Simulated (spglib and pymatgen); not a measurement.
**Tl₅Se₂I in I4/mcm**

```cif
data_I4Se8Tl20
_chemical_formula_sum 'Tl20 Se8 I4'
_space_group_name_H-M_alt 'I4/mcm'
_space_group_IT_number 140
_space_group_name_Hall '-I 4 2c'
_cell_length_a 8.77756
_cell_length_b 8.77756
_cell_length_c 13.82273
_cell_angle_alpha 90.000
_cell_angle_beta 90.000
_cell_angle_gamma 90.000
loop_
_atom_site_label
_atom_site_type_symbol
_atom_site_symmetry_multiplicity
_atom_site_Wyckoff_symbol
_atom_site_fract_x
_atom_site_fract_y
_atom_site_fract_z
_atom_site_occupancy
Tl1 Tl 16 l 0.35601 0.14399 0.13716 1
Tl2 Tl 4 c 0.00000 0.00000 0.00000 1
Se1 Se 8 h 0.16250 0.33750 0.00000 1
I1 I 4 a 0.00000 0.00000 0.25000 1
```

### Question
Do the factor-group analysis of the Γ-point phonons.

### Answer
Point group 4/mmm, 16 atoms in the primitive cell, 48 modes. Γ = 3A1g + 3A2g + 2B1g + 3B2g + 5Eg + 2A1u + 5A2u + 3B1u + B2u + 8Eu. Acoustic: A2u + Eu. IR active: 4A2u + 7Eu. Raman active: 3A1g + 2B1g + 3B2g + 5Eg. Silent: 3A2g + 2A1u + 3B1u + B2u. (Labels as in phonopy's character tables, standard setting.)

The structure is the DFT-relaxed one (GGA, GGA+U or r2SCAN) of Materials Project entry mp-23488. (spglib and pymatgen; tolerance 0.01 Å.)
